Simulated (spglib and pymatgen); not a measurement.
# Ba$_{3}$NaIr$_{2}$O$_{9}$: one structure

A powder of Ba3NaIr2O9 is hexagonal.

Simulated powder pattern, Co Kα, λ = 1.79026 Å (kinematic, ideal powder, no thermal factors, no anomalous dispersion; the 18 strongest lines at most, above 1 %, up to 2θ = 90°):

```tsv
2θ (°)	I/Imax (%)
14.08	8.8
19.97	16
21.19	32
29.27	12
34.94	100
37.85	4.7
41.22	27
45.61	5.2
46.21	9.7
50.25	16
55.12	28
59.22	3.8
62.67	24
66.95	23
73.81	13
77.80	7.8
84.35	4.8
88.23	7.9
```

Question: Index the lines and give the lattice centring and cell parameters.

Answer: Centring P, a = b = 5.9624 Å, c = 14.6082 Å, α = β = 90.00°, γ = 120.00°. Lines: 14.08° (0002), 19.97° (1 0 -1 0), 21.19° (1 0 -1 1), 29.27° (1 0 -1 3), 34.94° (1 1 -2 0)+(1 0 -1 4), 37.85° (1 1 -2 2), 41.22° (1 0 -1 5), 45.61° (1 1 -2 4), 46.21° (2 0 -2 3), 50.25° (2 0 -2 4), 55.12° (2 0 -2 5)+(1 0 -1 7), 59.22° (2 1 -3 3), 62.67° (3 0 -3 0)+(2 1 -3 4), 66.95° (2 1 -3 5)+(2 0 -2 7), 73.81° (2 2 -4 0), 77.80° (2 1 -3 7), 84.35° (3 1 -4 4), 88.23° (3 1 -4 5)+(4 0 -4 1). The structure behind the pattern has space group P6₃/mmc (No. 194); the lines alone need not fix it.

Structure: Materials Project mp-21876, relaxed with DFT. Worked out with spglib and pymatgen to 0.01 Å.
